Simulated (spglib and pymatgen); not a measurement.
## DyZrSb: a form to analyse

The cell below is in an arbitrary setting: basis, origin, orientation and order of atoms are not standard.

```
CELL_PARAMETERS angstrom
     -2.13401    -2.13401     8.30929
      0.00000    -4.26801    16.61858
      2.13401     2.13401     8.30929
ATOMIC_POSITIONS crystal
  Dy 0.25166 0.73884 0.71413
  Dy 0.60434 0.73884 0.06681
  Sb 0.06149 0.73884 0.52396
  Sb 0.79451 0.73884 0.25698
  Zr 0.42800 0.23884 0.89047
  Zr 0.92800 0.23884 0.39047
```

**Question.** What is the symmetry of this crystal? Give space group, standard cell and sites.

**Answer.** Tetragonal, point group 4/mmm, Pearson symbol tI12; the primitive cell holds 6 atoms. Sites, in one of the equivalent choices of origin:

Space group I4/mmm (No. 139); a = b = 4.268 Å, c = 16.619 Å, α = β = γ = 90.00°

| atom | site | symmetry | x | y | z |
|---|---|---|---|---|---|
| Dy | 4e | 4mm | 0.0000 | 0.0000 | 0.3237 |
| Zr | 4c | mmm. | 0.0000 | 0.5000 | 0.0000 |
| Sb | 4e | 4mm | 0.0000 | 0.0000 | 0.1335 |

Structure: Materials Project mp-5068, relaxed with DFT. (spglib and pymatgen; tolerance 0.01 Å.)
